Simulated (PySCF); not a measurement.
Gas-phase reaction: GeF4 + GeF2 + H2 = 2 GeHF3

Computed with PySCF (xtb for GFN2) and rigid-rotor harmonic-oscillator thermochemistry at 1 bar. † marks an energy on the PBE0/def2-TZVP geometry and frequencies; other levels use their own. MP2 and CCSD(T) freeze the core. 6-31G* has spherical d functions here. All species are closed-shell singlets. B3LYP is the form with VWN-RPA correlation. Ge: all electrons, no relativistic terms. GeHF3: computed as isolated molecules; such fragments, hydroxides, amides, oligomers or adducts are transient or little studied in the gas. MP2 isn't extrapolated to the basis-set limit; its ΔH°(298 K) is -87.6 kJ in def2-SVP and -79.1 kJ in def2-TZVPP. CCSD(T) isn't extrapolated to the basis-set limit; its ΔH°(298 K) is -78.7 kJ in def2-SVP and -75.2 kJ in def2-TZVPP. The harmonic model lacks anharmonicity and excited electronic states, which grow with temperature; levels with a mode under 35 cm⁻¹ are left out.

ΔH° and ΔS° at 298 K: B3LYP/6-31G* -39 kJ, -116 J/K; CCSD(T)/def2-TZVPP† -75 kJ, -115 J/K; GFN2-xTB 26 kJ, -115 J/K; M06-2X/def2-TZVP† -70 kJ, -115 J/K; MP2/def2-SVP† -88 kJ, -115 J/K.

Q: With the heat capacities included, give log10 K (1 bar) at 600, 800, 1200, 1600, 2500 K from B3LYP/6-31G*, CCSD(T)/def2-TZVPP†, GFN2-xTB, M06-2X/def2-TZVP†, MP2/def2-SVP†.

A: 
```tsv
T (K)	B3LYP/6-31G*	CCSD(T)/def2-TZVPP†	GFN2-xTB	M06-2X/def2-TZVP†	MP2/def2-SVP†
600	-2.8	0.4	-8.3	-0.1	1.5
800	-3.7	-1.3	-7.8	-1.6	-0.4
1200	-4.5	-2.9	-7.2	-3.2	-2.4
1600	-4.9	-3.7	-6.8	-3.9	-3.3
2500	-5.2	-4.4	-6.3	-4.6	-4.2
```
